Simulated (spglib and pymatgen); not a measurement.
**Sr2IrO4: a form to analyse**

An unreduced description of a crystal follows.

```xyz
28
Lattice="4.8811 -5.1742 11.5236 -2.5745 12.2194 -9.3373 -4.8239 -2.5383 -0.3923" Properties=species:S:1:pos:R:3 pbc="T T T"
Ir     1.2526     4.2702     2.9210
Ir     0.0993     0.7476     1.8279
Ir    -1.7646     5.0960    -3.3874
Ir     1.9632    -3.6008     7.0431
O     -1.5719     4.4290    -1.4412
O     -0.0934     1.4147    -0.1183
O      2.9238     0.5888     6.1901
O      1.0599     4.9372     0.9749
O     -3.4673     5.9931    -2.9113
O     -1.8686     0.8348     2.0526
O      2.1178    -1.7263     7.6702
O     -0.8040     9.2856    -4.2404
O      2.1559    -4.2678     8.9892
O      0.2920     0.0806     3.7740
O     -2.7568    -1.8778     1.2108
O      0.2540     2.6221     2.4550
O     -0.0047    -3.5136     7.2678
O     -3.4358     8.7774    -6.6565
O     -2.6299    11.0926    -8.1366
O     -0.7660     6.7442    -2.9214
Sr    -0.2680    -5.4956     8.6725
Sr    -2.4935     0.1042    -0.1939
Sr     0.5237    -0.7216     6.1145
Sr    -5.8597     7.5496    -6.9732
Sr    -3.2040     7.9752    -4.3160
Sr    -3.9958     3.2012    -1.7579
Sr    -2.1319    -1.1472     3.4573
Sr    -1.3402     3.6268     0.8993
```

### Question
Reduce this cell to its standard setting and name the space group.

### Answer
Tetragonal, point group 4/mmm, Pearson symbol tI56; the primitive cell holds 28 atoms. Sites, in one of the equivalent choices of origin:

Space group I4₁/acd, origin choice 1 (No. 142); a = b = 5.4651 Å, c = 25.9583 Å, α = β = γ = 90.00°

```tsv
atom	site	symmetry	x	y	z
Sr	16d	2..	0.0000	0.0000	0.1753
Ir	8a	-4..	0.0000	0.0000	0.0000
O	16d	2..	0.0000	0.0000	0.0796
O	16f	..2	0.1925	0.1925	0.2500
```

The structure is the DFT-relaxed one (GGA, GGA+U or r2SCAN) of Materials Project entry mp-4998. By spglib and pymatgen, symprec 0.01 Å.
